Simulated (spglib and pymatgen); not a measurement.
SrCu2(BO3)2: one structure

Space group I4cm (No. 108); a = b = 9.100 Å, c = 6.838 Å, α = β = γ = 90.00°

```tsv
atom	site	symmetry	x	y	z
Sr	4a	4..	0.0000	0.0000	0.4984
Cu	8c	..m	0.1158	0.3842	0.2525
B	8c	..m	0.2977	0.2023	0.2514
O	8c	..m	0.4037	0.0963	0.2600
O	16d	1	0.1482	0.1698	0.2480
```

Compute the powder pattern for Cu Kα1 radiation (λ = 1.54056 Å).

Simulated powder pattern, Cu Kα1, λ = 1.54056 Å (kinematic, ideal powder, no thermal factors, no anomalous dispersion; the 30 strongest lines at most, above 1 %, up to 2θ = 90°):

```
2θ (°)  I/Imax (%)          hkl
------  ----------  -----------
19.49           24        (200)
25.45           47        (211)
26.04           37        (002)
27.70           28        (220)
29.56          100        (112)
31.05           45        (310)
32.74           27        (202)
37.97           21        (321)
38.39          6.5        (222)
39.58          8.6        (400)
40.96          7.9        (312)
42.09          5.4        (330)
44.49          6.7        (420)
45.58           11        (213)
47.99           68        (402)
50.17          6.1        (332)
51.14           31        (510)
52.27           13        (422)
53.56           16        (004)
54.17          7.9        (323)
56.01          4.8        (521)
57.22           17        (440)
61.36          5.1        (224)
63.21           12        (314)
63.61          8.4        (611)
65.71           18        (532)
71.01          7.8        (622)
77.21           16        (514)
79.51           14  (552)+(712)
82.22           11        (444)
```

Structure: Materials Project mp-1191148, relaxed with DFT. (spglib and pymatgen; tolerance 0.01 Å.)
